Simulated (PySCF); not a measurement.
Gas-phase reaction: BH3 + BOF + 4 F = BF3.H2O + BHF2

Energies from PySCF, thermal terms from the rigid-rotor harmonic-oscillator model, ideal gas at 1 bar. † marks an energy on the PBE0/def2-TZVP geometry and frequencies; other levels use their own. MP2 and CCSD(T) freeze the core. Open shells (unrestricted): F (multiplicity 2, electronic degeneracy 6); the rest are closed-shell singlets. Spin-orbit splitting is ignored; it lowers the true energy and changes the entropy of F. Adducts (BF3.H2O) have no counterpoise correction, and HF, PBE, BLYP, B3LYP and PBE0 lack dispersion. BF3.H2O: computed as isolated molecules; such fragments, hydroxides, amides, oligomers or adducts are transient or little studied in the gas. MP2 isn't extrapolated to the basis-set limit; its ΔH°(298 K) is -1989.8 kJ in def2-SVP and -2045.0 kJ in def2-TZVPP. CCSD(T) isn't extrapolated to the basis-set limit; its ΔH°(298 K) is -1888.5 kJ in def2-SVP and -1939.1 kJ in def2-TZVPP. The harmonic model lacks anharmonicity and excited electronic states, which grow with temperature; levels with a mode under 35 cm⁻¹ are left out. Internal rotation in BF3.H2O is treated as a harmonic vibration of one conformer, which makes the entropy rough.

| level | ΔE electronic, kJ | ΔH°(298 K), kJ | ΔS°(298 K), J/K | ΔG°(800 K), kJ |
|---|---|---|---|---|
| BLYP/def2-TZVP† | -1964 | -1927 | -490 | -1531 |
| CCSD(T)/def2-SVP† | -1926 | -1888 | -490 | -1492 |
| CCSD(T)/def2-TZVPP† | -1976 | -1939 | -490 | -1543 |
| HF/def2-TZVP† | -1480 | -1443 | -490 | -1047 |
| MP2/def2-TZVPP† | -2082 | -2045 | -490 | -1649 |
| PBE/def2-TZVP† | -2046 | -2009 | -490 | -1613 |
| PBE0/def2-TZVP | -1980 | -1943 | -490 | -1546 |
ΔH° is lowest at MP2/def2-TZVPP† and highest at HF/def2-TZVP†. No reference value is set beside these.
